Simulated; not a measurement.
Consider Sb (honeycomb monolayer).

The cell holds 2 atoms: 2 Sb. Cell: a = 4.081 Å, b = 4.081 Å, c = 26.500 Å, α = 90.0°, β = 90.0°, γ = 120.0°. Vacuum lies along c.

```xyz
2
Lattice="4.0806 0.0000 0.0000 -2.0403 3.5339 0.0000 0.0000 0.0000 26.5000" Properties=species:S:1:pos:R:3
Sb    0.0000    2.3560   14.0713
Sb    2.0403    1.1780   12.4287
```

The structure was relaxed with PBE-D3(BJ). The runs that relaxed it are not among those shown. Spin-orbit coupling is left out unless a run names it.

Gaps computed with an electronic-structure code without a self-energy: PBE 1.21 eV and PBE+SOC 0.93 eV.

Question: Estimate the G0W0@PBE gap with 3×3×1 mesh, 563 empty bands, screening to 75 eV, PAW set soft_1 files.

About 1.61 eV: on its mesh the run moves the gap from 1.19 eV by +0.42 eV. Spin-orbit coupling is not in that value; its −0.27 eV at the PBE level would bring it to about 1.34 eV. Bands and cutoff are finite, so the gap is not at the basis limit. The miss can reach some tenths of an eV and take either sign; the mesh is an error of its own. The mesh in the plane is coarse for a sheet; gap and any exciton binding can still move on denser ones. The many-body steps are scalar-relativistic: spin-orbit coupling is not in them.

Measured cost of this study's runs, whether or not they are used above (Sb, 2 atoms, cutoff 420 eV), all on 8 threads of Arm Neoverse V1, shared host:

| run | level | k-mesh | empty bands | screening cutoff | frequencies | wall time |
| --- | --- | --- | --- | --- | --- | --- |
| SCF and bands | PBE | 6×6×1 | – | – | – | 1.5 s |
| G0W0 | PBE | 3×3×1 | 563 | 75 eV | contour deformation | 29 s |
| SCF and bands | PBE, spin-orbit | 6×6×1 | – | – | – | 5 s |

[Paths, hosts, dates, memory and timing lines, banners, echoed tables and standing remarks are left out of the program output.]

[Logs are printed without paths, hosts, clocks, repeated set-up lines and the standing remarks that a program may print on its own settings, such as how far it seeks lower states.]

[Runs of the session that timed out or met a known fault of the program may be left out.]

[Cells called generated may have been cut or substituted from an entry of the Crystallography Open Database or the Materials Project.]

[Hosts, paths, dates, database ids (printed as entryN), source tags and the programs' standing remarks are cut or masked in the printed files.]
